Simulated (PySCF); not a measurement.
Gas-phase reaction: BH2Cl + H ⇌ BH2 + HCl

Computed with PySCF (xtb for GFN2) and rigid-rotor harmonic-oscillator thermochemistry at 1 bar. S°(298 K) at PBE0/def2-TZVP differs from the NASA 1993 table for BH2 (+14 J/mol/K); whether the harmonic model or the table's entry is off was not settled. † marks an energy on the PBE0/def2-TZVP geometry and frequencies; other levels use their own. MP2 and CCSD(T) freeze the core. Open shells (unrestricted): H (multiplicity 2), BH2 (multiplicity 2); the rest are closed-shell singlets. GFN2 has no spin-polarisation term. B3LYP is the form with VWN-RPA correlation. BH2Cl: computed as isolated molecules; such fragments, hydroxides, amides, oligomers or adducts are transient or little studied in the gas. MP2 isn't extrapolated to the basis-set limit; its ΔH°(298 K) is 120.0 kJ in def2-SVP and 105.3 kJ in def2-TZVPP. CCSD(T) isn't extrapolated to the basis-set limit; its ΔH°(298 K) is 106.0 kJ in def2-SVP and 89.0 kJ in def2-TZVPP. The harmonic model lacks anharmonicity and excited electronic states, which grow with temperature; levels with a mode under 35 cm⁻¹ are left out.

```csv
level,"ΔE electronic, kJ","ΔH°(298 K), kJ","ΔS°(298 K), J/K","ΔG°(1200 K), kJ"
B3LYP/def2-TZVP†,83,86,32,51
CCSD(T)/def2-SVP†,104,106,32,71
GFN2-xTB,99,101,32,67
MP2/def2-SVP†,118,120,32,85
PBE/def2-SVP,116,118,32,83
PBE/def2-TZVP†,101,104,32,69
PBE0/def2-QZVP†,93,96,32,61
PBE0/def2-TZVP,98,100,32,65
r2SCAN/def2-TZVP†,88,91,32,56
LDA/def2-TZVP†,115,117,32,82
ωB97X-V/def2-TZVP†,99,101,32,66
```
ΔH° is lowest at B3LYP/def2-TZVP† and highest at MP2/def2-SVP†. No reference value is set beside these.
